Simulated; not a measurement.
# Lattice dynamics of Sn2Ge (model cell, started as cuprite)

Aim: the phonons of Sn2Ge (model cell, started as cuprite) at a cell relaxed beforehand at this level. After the zone centre comes a 2×2×2 q mesh on a 6×6×6 k mesh.

Method: DFT LDA, scalar-relativistic, plane waves, PAW.

The structure was built from a prototype and need not be the compound's stable phase.

## 1. Set-up

The structure is cubic, space group Pn-3m (No. 224). The conventional cell has a = 5.876 Å, b = 5.876 Å, c = 5.876 Å, α = 90.00°, β = 90.00°, γ = 90.00°. Nearest to Ge lie 4 Sn at 2.54 Å. Nearest to Sn lie 2 Ge at 2.54 Å. Farther neighbours are not listed.

## 2. Modes at Γ

The cell comes from relaxations at this level that are not shown. The zone centre comes first: it holds the modes that light can see, as far as symmetry allows. No field response is asked, since the mesh shows no gap.

The input, input.yaml:

```yaml
crystal:
  lattice:
    - [5.87551948, 0.0, 0.0]
    - [0.0, 5.87551948, 0.0]
    - [0.0, 0.0, 5.87551948]
  atoms:
    - { symbol: Ge, position: [0.0, 0.0, 0.0] }
    - { symbol: Ge, position: [0.5, 0.5, 0.5] }
    - { symbol: Sn, position: [0.25, 0.25, 0.25] }
    - { symbol: Sn, position: [0.75, 0.75, 0.25] }
    - { symbol: Sn, position: [0.75, 0.25, 0.75] }
    - { symbol: Sn, position: [0.25, 0.75, 0.75] }
kpoints:
  mp_grid: { grid: [6, 6, 6] }
hamiltonian:
  xc: lda
scf:
  occupations: { method: methfessel_paxton, width: 0.2 }
output:
  eigenvalues: true
phonons:
  method: dfpt
```

The run is started by

```console
dft run input.yaml --threads 8 --pin off --max-ram 14336MiB --backend cpu --events-out ev --progress --plain --runs-dir out
```

Numbers of over 12 decimals in the logs are rounded to 6 here.

The program printed:

```text
Engine: dft, aarch64-unknown-linux-gnu
Pseudopotentials: kind: paw
Pseudopotential: Ge, paw, valence charge 14, recommended cutoff 420 eV (normal), Ge.paw
Pseudopotential: Sn, paw, valence charge 14, recommended cutoff 420 eV (normal), Sn.paw
Functional definition: SPW92
  exchange = slater_x
  correlation = pw_c
Crystal: 6 atoms, lattice volume = 202.833 Å³
Basis set: ecut = 420 eV, 3911 PW (Γ), exchange–correlation on 80×80×80 points (8 copies of the dense FFT grid, shifted against one another)
Bands: 51, of which v1, the nominal top of the filled ones, is band 42 counted from 1 (41 counted from 0)
Symmetry: 48 space group operations
k-points: 68 of 216 (irreducible under 2 space group operations, time reversal used)
Non-local potential: Ge, projectors of the file, l = 0: 2, l = 1: 2, l = 2: 3, l = 3: 1
Non-local potential: Sn, projectors of the file, l = 0: 2, l = 1: 2, l = 2: 2, l = 3: 2
PAW form: soft (Blöchl's): semilocal exchange-correlation on the pseudo side does not see the compensation charge
PAW frozen core: Ge, regenerated for the run's functional, and the local potential with it (the file was generated under x = pbe(κ = 0.804, μ = 0.219515), c = pbe(β = 0.066725))
PAW frozen core: Sn, regenerated for the run's functional, and the local potential with it (the file was generated under x = pbe(κ = 0.804, μ = 0.219515), c = pbe(β = 0.066725))
PAW one-centre angular grid: Ge, 590 points (default); XC on 64 Gauss nodes
PAW one-centre angular grid: Sn, 590 points (default); XC on 64 Gauss nodes
Initial density: superposition of atomic densities (neutral atoms: chi_scale 0, normalization atom), corrected by the library's trained network
Initial wavefunctions: pseudopotential atomic-orbital guess
Functional: x = slater, c = lda
SCF iter   1: F=—  HF=-31944.810364 eV  |F-HF|=—  |Δ(HF+E_count)|=         —  Δρ=5.28e-3  dr2=3.47e-2  ethr=1.77e-3  ⟨swp⟩=7.7  Hψ=15200  notcnv=0
preconditioner: auto → LDOS  [metal: Δε(μ)=0.083 eV  Ē_g=7.012 eV  σ=0.200 eV  W_gap=0.34  n_scr=32 (ndim 8)  ℏωp=12.8 eV  f_vac=0.012  D(μ)=3.43/eV (n_scr^D=18)  β→1.0]
SCF iter   2: F=—  HF=-31944.802635 eV  |F-HF|=—  |Δ(HF+E_count)|=   7.73e-3  S|Δr|=    0.00e0  Δρ=2.44e-3  dr2=9.14e-3  ethr=4.13e-5  ⟨swp⟩=2.0  Hψ=6907  notcnv=0
preconditioner: auto → Kerker (q_TF=auto, 2.355 Å⁻¹)  [metal: Δε(μ)=0.078 eV  Ē_g=7.015 eV  σ=0.200 eV  W_gap=0.32  n_scr=32 (ndim 8)  ℏωp=12.8 eV  f_vac=0.006  D(μ)=3.46/eV (n_scr^D=18)  β→0.5]
SCF iter   3: F=—  HF=-31944.796608 eV  |F-HF|=—  |Δ(HF+E_count)|=   6.03e-3  S|Δr|=    0.00e0  Δρ=6.52e-4  dr2=1.22e-3  ethr=1.09e-5  ⟨swp⟩=2.0  Hψ=6237  notcnv=0
SCF iter   4: F=—  HF=-31944.796375 eV  |F-HF|=—  |Δ(HF+E_count)|=   2.32e-4  S|Δr|=    0.00e0  Δρ=1.59e-4  dr2=6.96e-5  ethr=1.45e-6  ⟨swp⟩=2.1  Hψ=4102  notcnv=0
SCF iter   5: F=—  HF=-31944.796347 eV  |F-HF|=—  |Δ(HF+E_count)|=   2.87e-5  S|Δr|=    0.00e0  Δρ=5.71e-5  dr2=8.81e-6  ethr=8.28e-8  ⟨swp⟩=2.0  Hψ=6266  notcnv=0
SCF iter   6: F=—  HF=-31944.796344 eV  |F-HF|=—  |Δ(HF+E_count)|=   3.19e-6  S|Δr|=    0.00e0  Δρ=1.86e-5  dr2=7.33e-7  ethr=1.05e-8  ⟨swp⟩=2.0  Hψ=6269  notcnv=0
SCF iter   7: F=—  HF=-31944.796341 eV  |F-HF|=—  |Δ(HF+E_count)|=   2.46e-6  S|Δr|=    0.00e0  Δρ=4.81e-6  dr2=9.09e-8  ethr=8.73e-10  ⟨swp⟩=2.8  Hψ=5960  notcnv=0
SCF iter   8: F=—  HF=-31944.796341 eV  |F-HF|=—  |Δ(HF+E_count)|=   1.25e-8  S|Δr|=    0.00e0  Δρ=1.36e-6  dr2=6.03e-9  ethr=1.08e-10  ⟨swp⟩=2.5  Hψ=5498  notcnv=0
SCF iter   9: F=—  HF=-31944.796341 eV  |F-HF|=—  |Δ(HF+E_count)|=   2.76e-9  S|Δr|=    0.00e0  Δρ=3.39e-7  dr2=3.54e-10  ethr=7.18e-12  ⟨swp⟩=2.0  Hψ=3786  notcnv=0
SCF iter  10: F=—  HF=-31944.796341 eV  |F-HF|=—  |Δ(HF+E_count)|=  1.27e-10  S|Δr|=    0.00e0  Δρ=7.06e-8  dr2=1.30e-11  ethr=1.00e-12  ⟨swp⟩=1.0  Hψ=3388  notcnv=0
SCF iter  11: F=-31944.796341 eV  HF=-31944.796341 eV  |F-HF|=1.46e-11  |Δ(HF+E_count)|=  1.46e-11  S|Δr|=    0.00e0  Δρ=1.77e-8  dr2=7.62e-13  ethr=1.00e-12  ⟨swp⟩=12.6  Hψ=16654  notcnv=0
SCF 1 converged in 11 iterations: F = -31944.796341 eV  dr2 = 7.62e-13
  greatest PAW one-centre occupation: 0.998 electrons in one spin orbital (limit 2), on the Ge atom at site 1 (counted from 0), in its partial waves of l = 2
DFPT response loops at Γ: preconditioner auto → Kerker (q_TF=auto, 2.355 Å⁻¹) (partly filled bands, converged f_vac=0.005); β = 1.00, the filter's whole step (`scf.mixing.beta` (0.50) is not read by the response loops under this deck's `scf.mixing.preconditioner`; to damp them name `kerker` or `kerker_dos`, under which they read `scf.mixing.beta`, and type it under 1.00, their step now; both keys bind the ground state too); Broyden in place of MSR1
SCF converged after 11 iterations
Stability not checked: this state was not tested for a lower state beside it, because cold or Methfessel-Paxton smearing, or corrected tetrahedra, fill the levels in a way that the test cannot read (fill_not_monotonic; see scf.lower_state_search)
Free energy (F): -31944.796341 eV
Harris-Foulkes:  -31944.796341 eV  (|F-HF|=1.46e-11)
Internal energy: -31944.798334 eV  (E = F + TS)
E sigma→0 (E₀):  -31944.796839 eV
Entropy (-TS):   0.001993 eV (0.332 meV/atom)
Fermi energy:    6.352241 eV
--- Per-component energies (eV) ---
  E_band       = -939.088944
  E_kinetic    = 970.487407
  E_local      = -10338.623102  (includes V_loc(G=0)·N_el)
  E_nonlocal   = 727.397703
  E_hartree    = 5131.422977
  E_xc         = -1663.574410
  E_vxc        = -520.309354  (∫ρ·V_xc dr)
  E_paw        = -19854.162524  (= ΣΔE_a)
  E_vpaw       = -2040.888169  (= ΣTr[D̂ρ^β])
  E_aug_tail   = 0.000705  (compensation charges beyond the density's cutoff)
  E_ewald      = -6923.263336
  E_core_change = 5.516245  (= ΣΔE_core)
  E_smearing   = 0.001993  (= −TS)
  E_closure    = 0.000000  (closes the sum)
  Σ components = -31944.796341   (vs F -31944.796341, Δ=0.00e0)
--- Band table (eV; the first three rows and the last of 68) ---
  k-point 0: bands = [... 38 lower, 3.3862, 4.3290, 4.3290, 7.3759, 7.3759, 7.3759, 7.9379, 7.9379, ... 5 higher]
  k-point 1: bands = [... 38 lower, 4.4491, 4.4651, 4.6021, 6.9427, 6.9445, 6.9445, 7.9451, 8.1760, ... 5 higher]
  k-point 2: bands = [... 38 lower, 4.8051, 5.3192, 5.6480, 6.1354, 6.7092, 6.7092, 7.5279, 7.6582, ... 5 higher]
  k-point 67: bands = [... 38 lower, 4.6530, 6.2191, 6.2191, 6.2191, 8.4217, 8.4217, 8.4878, 8.4878, ... 5 higher]
--- Phonons (Γ-DFPT): 2 representative perturbations + reference, on 68 of 216 k-points (Σ response iterations 6) ---
  k mesh reduced under 2 symmetry operations, with k and −k counted as one. Each operation leaves every solved perturbation unchanged. A smaller set is not used because it would not reduce the number of displacements times k-points to solve
  ASR residual: 4.914e-5 → 0.000e0 eV/Å²; symmetrization residual: 2.470e-5 eV/Å²
  ASR residual per site (eV/Å²): 4.43e-5 4.43e-5 4.91e-5 4.91e-5 4.91e-5 4.91e-5
  Γ frequencies (cm⁻¹): -85.07 -85.07 -85.07 -79.39 -79.39 -77.62 -77.62 -77.62 0.00 0.00 0.00 161.81 161.81 161.81 178.05 253.08 253.08 253.08
  non-analytic LO–TO correction: not included (Born effective charges unavailable; polar crystals: no LO–TO splitting at Γ)
```

The job ended after 34 s (8 threads of Arm Neoverse V2, shared host; peak memory 2.6 GiB; 4.3 min of CPU time).

Numbers from this step:

```
volume per atom                                         : 33.81 Å³
gap on the k-mesh                                       : 0 eV
sum-rule residual before enforcement                    : 4.91e-5 eV/Å²
point group                                             : m-3m
highest optical mode at the zone centre (no LO-TO term) : 253.1 cm⁻¹
lowest optical zone-centre mode                         : -85.07 cm⁻¹
```

Patterns of degenerate modes are one choice out of their space. Modes at Γ, with each element's share of the kinetic energy (negative means imaginary):

```csv
mode,frequency (cm⁻¹),symmetry,Ge %,Sn %
1,-85.1,T2u,0,100
2,-85.1,T2u,0,100
3,-85.1,T2u,0,100
4,-79.4,Eu,0,100
5,-79.4,Eu,0,100
6,-77.6,T1u,30,70
7,-77.6,T1u,30,70
8,-77.6,T1u,30,70
9,0.0,acoustic,23,77
10,0.0,acoustic,23,77
11,0.0,acoustic,23,77
12,161.8,T2g,100,0
13,161.8,T2g,100,0
14,161.8,T2g,100,0
15,178.1,A2u,0,100
16,253.1,T1u,46,54
17,253.1,T1u,46,54
18,253.1,T1u,46,54
```

Displacements in mode 3 (-85.1 cm⁻¹), the largest set to 1:
```
Ge1  0.00  0.00  0.00
Ge2  0.00  0.00  0.00
Sn3  0.63  0.25 -0.88
Sn4  1.00 -0.12  0.88
Sn5 -1.00 -0.25  0.75
Sn6 -0.63  0.12 -0.75
```

Displacements in mode 17 (253.1 cm⁻¹), the largest set to 1:
```
Ge1  0.00  0.01  1.00
Ge2  0.00  0.01  1.00
Sn3 -0.37 -0.37 -0.31
Sn4  0.36  0.36 -0.30
Sn5 -0.36  0.36 -0.30
Sn6  0.37 -0.37 -0.31
```

Before it was imposed, the acoustic sum rule was missed by 4.9e-5 eV/Å². Small misses are needed for a sound result but don't prove that mesh and cutoff are converged. The lowest optical mode is imaginary, 85.1i cm⁻¹, so the energy falls along it.

## 3. Response at finite wavevector

Stability and thermal properties need the whole zone. Linear response on a 2×2×2 q mesh gives force constants as far as a supercell of that size would.

input.yaml, as its differences from that of step 2:

```diff
@@ -22 +22,8 @@
   method: dfpt
+  qmesh: [2, 2, 2]
+  temperatures: { t_max: 1000, t_step: 50 }
+  qpath:
+    path:
+      - [[0.0, 0.0, 0.0], [0.0, 0.5, 0.0], [0.5, 0.5, 0.0], [0.0, 0.0, 0.0], [0.5, 0.5, 0.5], [0.0, 0.5, 0.0]]
+      - [[0.5, 0.5, 0.5], [0.5, 0.5, 0.0]]
+    npoints: 10
```

The program printed:

```text
Warning: phonons: the dynamical matrix that this run interpolates holds no multipole term above the dipole-dipole one, and a site of this crystal is no centre of inversion, so its interpolated transverse optical and acoustic branches and sound speeds can stay off near Gamma, and the density of states and the thermodynamics with them. What a run solves at a wave vector of phonons.qpoints, Gamma apart, where the deck admits one, is free of this, and under fd what a larger phonons.supercell samples
[...]
Crystal: 6 atoms, lattice volume = 202.833 Å³
Basis set: ecut = 420 eV, 3911 PW (Γ), exchange–correlation on 80×80×80 points (8 copies of the dense FFT grid, shifted against one another)
Bands: 51, of which v1, the nominal top of the filled ones, is band 42 counted from 1 (41 counted from 0)
Symmetry: 48 space group operations
k-points: 20 of 216
[...]
SCF iter   1: F=—  HF=-31944.810495 eV  |F-HF|=—  |Δ(HF+E_count)|=         —  Δρ=5.28e-3  dr2=3.46e-2  ethr=1.77e-3  ⟨swp⟩=7.7  Hψ=4445  notcnv=0
[...]
SCF iter  11: F=-31944.796341 eV  HF=-31944.796341 eV  |F-HF|=3.64e-12  |Δ(HF+E_count)|=    0.00e0  S|Δr|=    0.00e0  Δρ=1.77e-8  dr2=7.73e-13  ethr=1.00e-12  ⟨swp⟩=12.4  Hψ=4933  notcnv=0
SCF 1 converged in 11 iterations: F = -31944.796341 eV  dr2 = 7.73e-13
[...]
iter 1 solved again at ethr=1.74e-7 eV; its pass at ethr=3.10e-3 eV (dr2=1.47e-4 eV) is discarded
SCF iter   1: F=—  HF=-31944.796344 eV  |F-HF|=—  |Δ(HF+E_count)|=         —  Δρ=6.05e-7  dr2=7.99e-10  ethr=1.74e-7  ⟨swp⟩=3.9  Hψ=6994  notcnv=0
eigensolver tolerance schedule: the retry pair's looser diagonalisation over-reported the residual by 183352.30 of it (diagonalisation noise at an unbounded share of the residual, at the tolerance the schedule requests for it); recorded, not acted on — ethr = c·dr2/N_el stays at c = 1.0e-1
[...]
SCF iter   2: F=—  HF=-31944.796341 eV  |F-HF|=—  |Δ(HF+E_count)|=   2.89e-6  S|Δr|=    0.00e0  Δρ=4.56e-7  dr2=3.98e-10  ethr=1.00e-12  ⟨swp⟩=4.2  Hψ=2989  notcnv=0
[...]
SCF iter   6: F=-31944.796341 eV  HF=-31944.796341 eV  |F-HF|=1.46e-11  |Δ(HF+E_count)|=  1.09e-11  S|Δr|=    0.00e0  Δρ=6.30e-8  dr2=8.50e-12  ethr=1.00e-12  ⟨swp⟩=4.3  Hψ=3257  notcnv=0
SCF 2 converged in 6 iterations: F = -31944.796341 eV  dr2 = 8.50e-12
phonons: the bands overlap, so this run is a metal and interpolates without the dipole-dipole term. If the crystal is really an insulator or semiconductor, its LO-TO splitting is missing
NSCF: frozen V_eff on 20 k-points
[...]
DFPT response loops at q = (0, 0, 0) (fractional): preconditioner auto → Kerker (q_TF=auto, 2.355 Å⁻¹) (partly filled bands, converged f_vac=0.005); β = 1.00, the filter's whole step (`scf.mixing.beta` (0.50) is not read by the response loops under this deck's `scf.mixing.preconditioner`; to damp them name `kerker` or `kerker_dos`, under which they read `scf.mixing.beta`, and type it under 1.00, their step now; both keys bind the ground state too); Broyden in place of MSR1
[...]
SCF converged after 11 iterations
[...]
Free energy (F): -31944.796341 eV
[...]
Internal energy: -31944.798334 eV  (E = F + TS)
E sigma→0 (E₀):  -31944.796839 eV
Entropy (-TS):   0.001993 eV (0.332 meV/atom)
Fermi energy:    6.352241 eV
[...]
--- Band table (eV; the first three rows and the last of 20) ---
  k-point 0: bands = [... 38 lower, 3.3862, 4.3290, 4.3290, 7.3759, 7.3759, 7.3759, 7.9379, 7.9379, ... 5 higher]
  k-point 1: bands = [... 38 lower, 4.4491, 4.4651, 4.6021, 6.9427, 6.9445, 6.9445, 7.9451, 8.1760, ... 5 higher]
  k-point 2: bands = [... 38 lower, 4.8051, 5.3192, 5.6480, 6.1354, 6.7092, 6.7092, 7.5279, 7.6582, ... 5 higher]
  k-point 19: bands = [... 38 lower, 4.6530, 6.2191, 6.2191, 6.2191, 8.4217, 8.4217, 8.4878, 8.4878, ... 5 higher]
--- Phonons (Γ-DFPT): 2 representative perturbations + reference (Σ response iterations 6) ---
  ASR residual: 4.185e-5 → 0.000e0 eV/Å²; symmetrization residual: 4.081e-6 eV/Å²
  ASR residual per site (eV/Å²): 2.64e-7 2.64e-7 4.18e-5 4.18e-5 4.18e-5 4.18e-5
[...]
--- Phonons (arbitrary-q DFPT): 4 irreducible q on the 2×2×2 mesh ---
  q = [0.0000, 0.0000, 0.0000] (star 1, of the zone-centre solve; hermiticity 1.13e-6, symmetrization 7.73e-12): -85.07 -85.07 -85.07 -79.39 -79.39 -77.62 -77.62 -77.62 -0.00 0.00 0.00 161.82 161.82 161.82 178.05 253.08 253.08 253.08
  q = [0.0000, 0.0000, -0.5000] (star 3, 4 solved perturbations in 284 linear systems a pass and spin channel, the states on 112 of 216 k-point pairs; hermiticity 1.45e-6, symmetrization 2.10e-9): -89.53 -89.53 -80.21 -80.21 -76.99 -76.99 -62.12 -62.12 -33.25 -33.25 88.72 88.72 153.81 153.81 230.13 230.13 256.16 256.16
[...]
sum rule: each row above includes the acoustic sum rule's correction from the zone centre's row sums; it moved no ω² by more than (0.38 cm⁻¹)²
  mesh force constants: q→R imaginary residual 2.77e-17; ASR residual 4.185e-5 → 0.000e0 eV/Å²; symmetrization residual 6.217e-15 eV/Å²
  interpolated dispersion: 62 rows × 18 modes
  density of states and harmonic sums: on the 12×12×12 q-mesh, interpolated from the force constants of a 2×2×2 supercell (no non-analytic term)
  largest difference from the sums on the solved wave vectors: F 7.07e-2 eV, S 9.06e-5 and C_V 2.13e-5 eV/K
  zero-point energy: 0.089249 eV/cell   skipped modes (ω ≤ 0): 846, of them read as no rigid motion or as one in doubt: 843 (1.002e1 modes/cell left out, lowest -103.32 cm⁻¹)   left out of the sums: 5.57e-1 of the cell's modes: C_V's classical limit lies that fraction below 3 k_B per atom; for a crystal, a wire or a layer, F and S can be off by more, and a phonons.interpolated_qmesh denser along its periods is the remedy for the sampling
```

The job ended after 2.5 min (8 threads; peak memory 3.1 GiB; 19 min of CPU time).

This step gave:

```
sum-rule residual before enforcement                    : 4.18e-5 eV/Å²
lowest frequency on the path                            : -103.3 cm⁻¹
highest frequency on the path or at a solved wavevector : 256.2 cm⁻¹
lowest mode on the q mesh (acoustic modes at Γ apart)   : -103.3 cm⁻¹
```

Frequencies (cm⁻¹) solved at each irreducible wavevector; negative means imaginary. Frequencies by wavevector, by row:

```csv
q in reciprocal lattice units,star,mode 1,mode 2,mode 3,mode 4,mode 16,mode 17,mode 18
0 0 0,1,-85.1,-85.1,-85.1,-79.4,253.1,253.1,253.1
0 0 -0.5,3,-89.5,-89.5,-80.2,-80.2,230.1,256.2,256.2
0 -0.5 -0.5,3,-88.5,-88.5,-82.4,-82.4,226.3,250.8,250.8
-0.5 -0.5 -0.5,1,-103.3,-103.3,-103.3,-65.3,250.4,250.4,250.4
```

Interpolated from a 2×2×2 q mesh. Phonon branches along the path, in cm⁻¹:

```csv
point,branch 1,branch 2,branch 3,branch 4,branch 15,branch 16,branch 17,branch 18
Γ,-85,-85,-85,-79,178,253,253,253
halfway,-88,-84,-81,-81,204,247,255,255
X,-90,-90,-80,-80,230,230,256,256
halfway,-88,-88,-84,-84,228,228,254,254
M,-88,-88,-82,-82,226,226,251,251
halfway,-86,-86,-85,-85,210,244,253,255
Γ,-85,-85,-85,-79,178,253,253,253
halfway,-93,-93,-78,-77,209,243,253,253
R,-103,-103,-103,-65,176,250,250,250
halfway,-97,-94,-83,-78,211,240,252,252
X,-90,-90,-80,-80,230,230,256,256
jump to R,-103,-103,-103,-65,176,250,250,250
halfway,-98,-98,-92,-72,202,244,251,251
M,-88,-88,-82,-82,226,226,251,251
```

Tetrahedra on a 12×12×12 mesh, mean over bins of 5 cm-1. Interpolated from a 2×2×2 q mesh. The phonon density of states by wavenumber; read off at these points:

```csv
wavenumber (cm⁻¹),phonon density of states (1/cm⁻¹/cell)
-102,0.0169
-92,0.130
-82,0.287
-78,0.157
-72,0.256
-68,0.218
-52,0
-42,0
-32,0.168
-28,0.147
-18,0.0238
-2,8.7e-4
8,0.00101
22,0.00394
32,0.00652
48,0.0132
58,0.0246
72,0.0227
82,0.00804
98,0.0224
108,0.0338
122,0.0147
132,0.00904
148,0.00329
158,0.219
172,0
182,0.001
198,0.0111
208,0.0346
222,0.0295
232,0.0335
248,0.0312
252,0.375
258,0.0314
```

The partial phonon density of states has structure finer than the step of the table below, so its rows give means over 10 cm⁻¹, whole bins alone (the curve runs from -113 to 274 cm⁻¹). Peaks (cm⁻¹: height): Ge -30.1: 0.0753, 154.7: 0.195, 251.9: 0.118; Sn -83.5: 0.235, -30.1: 0.107, 251.9: 0.132.

Phonopy on the run's constants, 9x9x9 mesh, Gaussian sigma 2.8 cm-1. Interpolated from a 2×2×2 q mesh. Partial phonon density of states against wavenumber; means over each step; values in 1/cm⁻¹/cell:

```csv
wavenumber (cm⁻¹),Ge,Sn
-100,0.00541,0.0417
-90,0.00858,0.165
-80,0.00821,0.215
-70,0.0128,0.204
-60,0.00394,0.126
-50,7.7e-5,0.00729
-40,0.00490,0.00694
-30,0.0562,0.0814
-20,0.0146,0.0285
-10,0.00210,0.00582
0,1.5e-4,4.9e-4
10,9.1e-4,0.00145
20,0.00143,0.00256
30,0.00224,0.00318
40,0.00447,0.00586
50,0.00675,0.00737
60,0.0133,0.0135
70,0.0103,0.00988
80,0.00772,0.00725
90,0.00501,0.00427
100,0.0141,0.0115
110,0.0158,0.0118
120,0.0102,0.00729
130,0.00669,0.00438
140,0.00406,0.00224
150,0.0790,0.00232
160,0.117,0.00170
170,0.00374,4.4e-5
180,2.9e-4,7.9e-4
190,0.00184,0.00353
200,0.00610,0.00984
210,0.0151,0.0227
220,0.0144,0.0197
230,0.0123,0.0152
240,0.0264,0.0310
250,0.0767,0.0863
260,0.0275,0.0304
```

Symmetry leaves 4 wavevectors to solve. The lowest mode among them, the acoustic zeros apart, lies at q = (-0.5, -0.5, -0.5) and is imaginary, 103.3i cm⁻¹, so the energy falls along it.

## 4. Results

| Property | Result |
| --- | --- |
| space group (within 0.01 Å) | Pn-3m |
| volume per atom | 33.8 Å³ |
| electronic character | no gap on this mesh |
| highest optical mode at the zone centre (no LO-TO term) | 253 cm⁻¹ |
| lowest optical zone-centre mode | -85.1 cm⁻¹ |
| lowest mode on the q mesh (acoustic modes at Γ apart) | -103 cm⁻¹ |
| highest frequency on the path or at a solved wavevector | 256 cm⁻¹ |
| imaginary modes on the 2×2×2 q mesh | yes |

In words: Modes are clearly imaginary (beyond 10i cm⁻¹) at 4 of the 4 irreducible wavevectors, most at q = (-0.5, -0.5, -0.5) (103.3i cm⁻¹), so this structure is not a minimum of the energy. The optical modes at Γ span -85 to 253 cm⁻¹ (negative means imaginary). With no gap, or one that is small against the smearing, the frequencies hang on the k mesh and the smearing, most of all near Kohn anomalies. Spin-orbit coupling is left out, which can matter for the heavy elements here. The starting cell was built on a prototype and not taken from a measurement, so the phase need not exist. These are harmonic frequencies at zero temperature: anharmonic shifts, linewidths and thermal expansion are left out.

[Logs are printed without paths, hosts, clocks, repeated set-up lines and the standing remarks that a program may print on its own settings, such as how far it seeks lower states.]

[Hosts, paths, dates, database ids (printed as entryN), source tags and the programs' standing remarks are cut or masked in the printed files.]
